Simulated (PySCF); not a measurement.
Gas-phase reaction: 2 GeHF₃ + 2 GeH₃ = 3 GeH₂F₂ + GeH₂

Energies from PySCF, thermal terms from the rigid-rotor harmonic-oscillator model, ideal gas at 1 bar. † marks an energy on the PBE0/def2-TZVP geometry and frequencies; other levels use their own. CCSD(T) freezes the core. 6-31G* has spherical d functions here. Open shells (unrestricted): GeH₃ (multiplicity 2); the rest are closed-shell singlets. B3LYP is the form with VWN-RPA correlation. Ge: all electrons, no relativistic terms. GeHF₃, GeH₃, GeH₂F₂, GeH₂: computed as isolated molecules; such fragments, hydroxides, amides, oligomers or adducts are transient or little studied in the gas. CCSD(T) isn't extrapolated to the basis-set limit; its ΔH°(298 K) is -72.7 kJ in def2-SVP and -77.6 kJ in def2-TZVPP. The harmonic model lacks anharmonicity and excited electronic states, which grow with temperature; levels with a mode under 35 cm⁻¹ are left out.

ΔH° and ΔS° at 298 K: B3LYP/6-31G* -86 kJ, 3 J/K; BLYP/def2-TZVP† -106 kJ, 3 J/K; CCSD(T)/def2-SVP† -73 kJ, 3 J/K.

Task: With the heat capacities included, give log10 K (1 bar) at 500, 600, 1200, 1400, 2000 K from B3LYP/6-31G*, BLYP/def2-TZVP†, CCSD(T)/def2-SVP†.

Result: 
```tsv
T (K)	B3LYP/6-31G*	BLYP/def2-TZVP†	CCSD(T)/def2-SVP†
500	9.1	11.2	7.7
600	7.6	9.3	6.4
1200	3.7	4.6	3.2
1400	3.2	4.0	2.7
2000	2.2	2.8	1.9
```
